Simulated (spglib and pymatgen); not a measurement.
Input:

```cif
data_CCe3In
_chemical_formula_sum 'Ce3 In1 C1'
_space_group_name_H-M_alt 'P 1'
_space_group_IT_number 1
_cell_length_a 5.04591
_cell_length_b 5.04591
_cell_length_c 5.04591
_cell_angle_alpha 90.000
_cell_angle_beta 90.000
_cell_angle_gamma 90.000
loop_
_space_group_symop_operation_xyz
  'x, y, z'
loop_
_atom_site_label
_atom_site_type_symbol
_atom_site_fract_x
_atom_site_fract_y
_atom_site_fract_z
_atom_site_occupancy
Ce1 Ce 0.50000 0.50000 0.00000 1
Ce2 Ce 0.00000 0.50000 0.50000 1
Ce3 Ce 0.50000 0.00000 0.50000 1
In1 In 0.00000 0.00000 0.00000 1
C1 C 0.50000 0.50000 0.50000 1
```

Q: Reduce this cell to its standard setting and name the space group.

A: Cubic, point group m-3m, Pearson symbol cP5, anti-perovskite structure; the primitive cell holds 5 atoms. Sites, in one of the equivalent choices of origin:

Space group Pm-3m (No. 221); a = b = c = 5.046 Å, α = β = γ = 90.00°

```
atom  site  symmetry       x       y       z
----  ----  --------  ------  ------  ------
Ce      3c    4/mm.m  0.0000  0.5000  0.5000
In      1a      m-3m  0.0000  0.0000  0.0000
C       1b      m-3m  0.5000  0.5000  0.5000
```

Coordinates from mp-20992 of the Materials Project (computed, not measured). (spglib and pymatgen; tolerance 0.01 Å.)
